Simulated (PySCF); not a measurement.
Gas-phase reaction: 2 GeH₃F + 3 GeF₂ = 2 GeF₄ + 3 GeH₂

Energies from PySCF, thermal terms from the rigid-rotor harmonic-oscillator model, ideal gas at 1 bar. † marks an energy on the PBE0/def2-TZVP geometry and frequencies; other levels use their own. MP2 freezes the core. All species are closed-shell singlets. Ge: all electrons, no relativistic terms. GeH₂: computed as isolated molecules; such fragments, hydroxides, amides, oligomers or adducts are transient or little studied in the gas. MP2 isn't extrapolated to the basis-set limit; its ΔH°(298 K) is 353.5 kJ in def2-SVP and 381.7 kJ in def2-TZVPP. The harmonic model lacks anharmonicity and excited electronic states, which grow with temperature; levels with a mode under 35 cm⁻¹ are left out.

```csv
level,"ΔE electronic, kJ","ΔH°(298 K), kJ","ΔS°(298 K), J/K","ΔG°(1000 K), kJ"
M06-2X/def2-TZVP†,374,356,-50,398
MP2/def2-SVP†,371,354,-50,396
PBE/def2-SVP,448,430,-46,468
PBE/def2-TZVP†,467,449,-50,492
PBE0/def2-TZVP,425,407,-50,449
LDA/def2-TZVP†,474,456,-50,498
ωB97M-V/def2-TZVP†,430,412,-50,454
```
ΔH° is lowest at MP2/def2-SVP† and highest at LDA/def2-TZVP†. No reference value is set beside these.
